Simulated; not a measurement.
# Meshes and cutoff for the phonons of AgS (built on the sites of a database entry of CuO), part 2 of 2

Aim: how dense must the meshes and how high the cutoff be for the phonons of AgS (built on the sites of a database entry of CuO)?

DFT LDA, scalar-relativistic, plane waves, PAW.

So far, highest frequency on the path or at a solved wavevector (cm⁻¹): step 3 (response at finite wavevector) 283; step 4 (q mesh 2×2×2) 279; step 10 (k-mesh 8×8×8, q mesh 2×2×2) 285. The relaxed cell has a = 5.128 Å (conventional setting).

The structure was built from a prototype and need not be the compound's stable phase.

**13. Side by side (continued)**

The runs together, line Ag. Partial phonon density of states, Ag against wavenumber; read off at these points; values in 1/cm⁻¹/cell:

| wavenumber (cm⁻¹) | 8×8×8 | 12×12×12 | 18×18×18 |
| --- | --- | --- | --- |
| -80.0 | 2.0e-6 | 2.8e-4 | 0 |
| -70.0 | 3.3e-4 | 0.00156 | 1.9e-4 |
| -60.0 | 0.00234 | 0.00631 | 0.00216 |
| -50.0 | 0.00751 | 0.00798 | 0.00860 |
| -40.0 | 0.00783 | 0.00823 | 0.00862 |
| -30.0 | 0.00744 | 0.00674 | 0.00698 |
| -20.0 | 0.00494 | 0.00695 | 0.00587 |
| -10.0 | 0.00253 | 0.00372 | 0.00266 |
| 0.0 | 6.9e-4 | 2.1e-4 | 0.00108 |
| 10.0 | 0.00205 | 0.00183 | 0.00159 |
| 20.0 | 0.00359 | 0.00289 | 0.00311 |
| 30.0 | 0.00223 | 0.00701 | 0.00654 |
| 40.0 | 0.00900 | 0.00602 | 0.00746 |
| 50.0 | 0.00699 | 0.0134 | 0.00927 |
| 60.0 | 0.0113 | 0.0173 | 0.0189 |
| 70.0 | 0.0171 | 0.0135 | 0.0146 |
| 80.0 | 0.0182 | 0.0124 | 0.0152 |
| 81.6 | 0.0188 | 0.0129 | 0.0150 |
| 90.0 | 0.0124 | 0.00925 | 0.0131 |
| 100.0 | 0.0141 | 0.0119 | 0.0119 |
| 110.0 | 0.0150 | 0.0183 | 0.0169 |
| 120.0 | 0.0298 | 0.0324 | 0.0312 |
| 125.8 | 0.0326 | 0.0336 | 0.0328 |
| 128.2 | 0.0337 | 0.0323 | 0.0346 |
| 130.0 | 0.0348 | 0.0258 | 0.0328 |
| 140.0 | 0.0118 | 0.0140 | 0.0103 |
| 145.4 | 0.0133 | 0.00974 | 0.0124 |
| 150.0 | 0.00969 | 0.0100 | 0.00766 |
| 160.0 | 0.00885 | 0.00752 | 0.00806 |
| 170.0 | 0.00691 | 0.00634 | 0.00613 |
| 180.0 | 0.00532 | 0.00608 | 0.00616 |
| 190.0 | 0.00534 | 0.00481 | 0.00458 |
| 200.0 | 0.00446 | 0.00572 | 0.00574 |
| 210.0 | 0.00512 | 0.00513 | 0.00423 |
| 220.0 | 0.00508 | 0.00621 | 0.00618 |
| 230.0 | 0.00549 | 0.00584 | 0.00554 |
| 240.0 | 0.00621 | 0.00759 | 0.00728 |
| 250.0 | 0.00850 | 0.00735 | 0.00863 |
| 253.4 | 0.00901 | 0.00541 | 0.00718 |
| 260.0 | 0.00629 | 0.00275 | 0.00354 |
| 270.0 | 0.00195 | 5.9e-4 | 8.0e-4 |
| 280.0 | 3.0e-4 | 6.8e-5 | 1.6e-4 |
| 290.0 | 2.4e-6 | 0 | 0 |

**14. Another cutoff, cutoff 170 eV, q mesh 2×2×2**

The cutoff is set to 170 eV on a small fixed q mesh.

Contents of input.yaml:

```yaml
crystal:
  lattice:
    - [0.0, 2.5638909926, 2.5638909926]
    - [2.5638909926, 0.0, 2.5638909926]
    - [2.5638909926, 2.5638909926, 0.0]
  atoms:
    - { symbol: Ag, position: [0.0, 0.0, 0.0] }
    - { symbol: S, position: [0.5, 0.5, 0.5] }
kpoints:
  mp_grid: { grid: [12, 12, 12] }
hamiltonian:
  xc: lda
scf:
  occupations: { method: methfessel_paxton, width: 0.15 }
output:
  eigenvalues: true
phonons:
  method: dfpt
  qmesh: [2, 2, 2]
  temperatures: { t_max: 1000, t_step: 50 }
  qpath:
    path:
      - [[0.0, 0.0, 0.0], [0.5, 0.0, 0.5], [0.625, 0.25, 0.625]]
      - [[0.375, 0.375, 0.75], [0.0, 0.0, 0.0], [0.5, 0.5, 0.5], [0.5, 0.25, 0.75], [0.5, 0.0, 0.5]]
    npoints: 10
basis:
  ecutwfc: 170
```

Started as:

```console
$ dft run input.yaml --threads 8 --pin off --max-ram 14336MiB --backend cpu --events-out ev --progress --plain --runs-dir out
```

The job ended after 6.2 s (8 threads of Arm Neoverse V2, shared host; peak memory 0.58 GiB; 39 s of CPU time).

The run finished; it serves as a test, and its numbers are not taken as the result.

**15. Another cutoff, cutoff 230 eV, q mesh 2×2×2**

The cutoff is set to 230 eV on a small fixed q mesh.

Changes to input.yaml since step 14:

```diff
@@ -26,2 +26,2 @@
 basis:
-  ecutwfc: 170
+  ecutwfc: 230
```

Wall time 7.5 s (8 threads); peak memory 0.61 GiB.

The run finished; it serves as a test, and its numbers are not taken as the result.

**16. Another cutoff, cutoff 290 eV, q mesh 2×2×2**

The cutoff is set to 290 eV on a small fixed q mesh.

Changes to input.yaml since step 15:

```diff
@@ -26,2 +26,2 @@
 basis:
-  ecutwfc: 230
+  ecutwfc: 290
```

The job ended after 11 s (8 threads; peak memory 0.72 GiB; 78 s of CPU time).

The run finished; it serves as a test, and its numbers are not taken as the result.

**17. Another cutoff, cutoff 360 eV, q mesh 2×2×2**

The cutoff is set to 360 eV on a small fixed q mesh.

Changes to input.yaml since step 16:

```diff
@@ -26,2 +26,2 @@
 basis:
-  ecutwfc: 290
+  ecutwfc: 360
```

Run time: 13 s. Hardware: 8 threads; peak memory 0.83 GiB.

Frequencies (cm⁻¹) solved at each irreducible wavevector; negative means imaginary. Frequencies by wavevector, by row:

| q in reciprocal lattice units | star | mode 1 | mode 2 | mode 3 | mode 4 | mode 5 | mode 6 |
| --- | --- | --- | --- | --- | --- | --- | --- |
| 0 0 0 | 1 | 0 | 0 | 0 | 248.8 | 248.8 | 248.8 |
| 0 0 -0.5 | 4 | -93.6 | -93.6 | 120 | 120 | 152 | 243.3 |
| 0 -0.5 -0.5 | 3 | 58.1 | 58.1 | 96.9 | 264.3 | 264.3 | 279.4 |

The highest optical mode at the zone centre (no LO-TO term) is 248.8 cm⁻¹, +0.1 cm⁻¹ against the base run.

**18. Another cutoff, cutoff 550 eV, q mesh 2×2×2**

The cutoff is set to 550 eV on a small fixed q mesh.

Changes to input.yaml since step 17:

```diff
@@ -26,2 +26,2 @@
 basis:
-  ecutwfc: 360
+  ecutwfc: 550
```

Wall time 24 s (8 threads); peak memory 1.1 GiB.

Frequencies (cm⁻¹) solved at each irreducible wavevector; negative means imaginary. Frequencies by wavevector, by row:

| q in reciprocal lattice units | star | mode 1 | mode 2 | mode 3 | mode 4 | mode 5 | mode 6 |
| --- | --- | --- | --- | --- | --- | --- | --- |
| 0 0 0 | 1 | 0 | 0 | 0 | 248.7 | 248.7 | 248.7 |
| 0 0 -0.5 | 4 | -93.9 | -93.9 | 119.9 | 119.9 | 152.1 | 243.2 |
| 0 -0.5 -0.5 | 3 | 58.1 | 58.1 | 97 | 264.2 | 264.2 | 279.2 |

The highest optical mode at the zone centre (no LO-TO term) is 248.7 cm⁻¹, -0.0 cm⁻¹ against the base run.

**19. Summary of results**

| Item | Value |
| --- | --- |
| highest optical mode at the zone centre (no LO-TO term), k-mesh 4×4×4 | 237 cm⁻¹ |
| highest optical mode at the zone centre (no LO-TO term), k-mesh 6×6×6 | 242 cm⁻¹ |
| highest optical mode at the zone centre (no LO-TO term), k-mesh 8×8×8 | 261 cm⁻¹ |
| highest optical mode at the zone centre (no LO-TO term), k-mesh 12×12×12 | 249 cm⁻¹ |
| highest optical mode at the zone centre (no LO-TO term), k-mesh 18×18×18 | 252 cm⁻¹ |
| highest optical mode at the zone centre (no LO-TO term), cutoff 170 eV | 239 cm⁻¹ |
| highest optical mode at the zone centre (no LO-TO term), cutoff 230 eV | 243 cm⁻¹ |
| highest optical mode at the zone centre (no LO-TO term), cutoff 290 eV | 253 cm⁻¹ |
| highest optical mode at the zone centre (no LO-TO term), cutoff 360 eV | 249 cm⁻¹ |
| highest optical mode at the zone centre (no LO-TO term), cutoff 550 eV | 249 cm⁻¹ |

In words: The base run has imaginary modes (down to 118i cm⁻¹), and the series also tests whether they stay. Over the whole q mesh series, coarse runs included, the lowest frequency on the path runs from -113.9 to -36.7 cm⁻¹; the two finest runs still differ by up to 16.6 cm⁻¹, so convergence is not shown. Over the whole k mesh series, coarse runs included, the lowest mode on the q mesh (acoustic modes at Γ apart) runs from -136.1 to -75.5 cm⁻¹; the two finest runs still differ by up to 18.4 cm⁻¹ in a solved mode, so convergence is not shown. Over the whole cutoff series, coarse runs included, the lowest mode on the q mesh (acoustic modes at Γ apart) runs from -96.0 to -73.8 cm⁻¹; from 360 eV on all solved modes stay within 0.3 cm⁻¹ of the finest run (550 eV), against a tolerance of 2.8. All runs share the cell relaxed at the base settings, which is not exactly at rest under another k mesh or cutoff. With no gap, or one that is small against the smearing, the frequencies hang on the k mesh and the smearing, most of all near Kohn anomalies. The phonon runs are without spin polarisation, although the cell has an odd electron count. The starting cell was built on a prototype and not taken from a measurement, so the phase need not exist. These are harmonic frequencies at zero temperature: anharmonic shifts, linewidths and thermal expansion are left out.

[Logs are printed without paths, hosts, clocks, repeated set-up lines and the standing remarks that a program may print on its own settings, such as how far it seeks lower states.]

[Hosts, paths, dates, database ids (printed as entryN), source tags and the programs' standing remarks are cut or masked in the printed files.]
